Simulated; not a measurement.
Breaking the Al1–F2 bond in AlF (multiplicity 1 held). Energies count from the point at 1.672 Å.


Signs of static correlation in cc-pV(T+d)Z, from runs.

```tsv
R (Å)	T1 of restricted CCSD	⟨S²⟩ of UHF	largest double amplitude of restricted CCSD
1.337	0.012	0.000	0.106
1.504	0.014	0.000	0.108
1.672	0.015	0.000	0.109
1.839	0.017	0.000	0.109
2.006	0.019	0.000	0.107
2.257	0.023	0.000	0.099
2.507	0.027	0.000	(withheld)
2.925	(withheld)	0.000	0.098
3.343	0.047	0.907	0.110
3.845	0.069	0.993	0.112
4.513	0.139	1.017	0.224
5.349	0.066	1.023	0.113
6.686	0.018	1.023	0.112
```

Task: Complete the blanks.

Result: 
- 2.507, largest double amplitude of restricted CCSD: 0.074
- 2.925, T1 of restricted CCSD: 0.036

Doubts at one or more of the structures used: a restricted determinant that unrestricted orbitals would lower (R-CCSD(T)/cc-pV(T+d)Z); T1 above 0.05 (R-CCSD(T)/cc-pV(T+d)Z, U-CCSD(T)/cc-pV(T+d)Z); a spin-contaminated determinant (U-CCSD(T)/cc-pV(T+d)Z).
